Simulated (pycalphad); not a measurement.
All values are pycalphad results on the COST 507 light-alloy database (1999) (1 atm), not direct measurements. No gas phase is included, though pure Ti would boil below 3625 K. The database dates from 1999; later assessments differ in places, in temperatures and in the compounds included. Amounts are mole fractions of atoms.

Task: Give the equilibrium state of W-1.74Ti (at.%) at 3625 K.

Result: 
```
T = 3625.00 K, P = 101325 Pa, N = 1 mol of atoms
G = -277799 J/mol, H = 121202 J/mol, S = 110.07 J/(mol K)  (SER reference)
chemical potentials (J/mol): W -276066, Ti -375666
phase             fraction       x(W)      x(Ti)
BCC_A2              0.8484     0.9878     0.0122
LIQUID              0.1516     0.9534     0.0466
```

BCC_A2 is bcc.
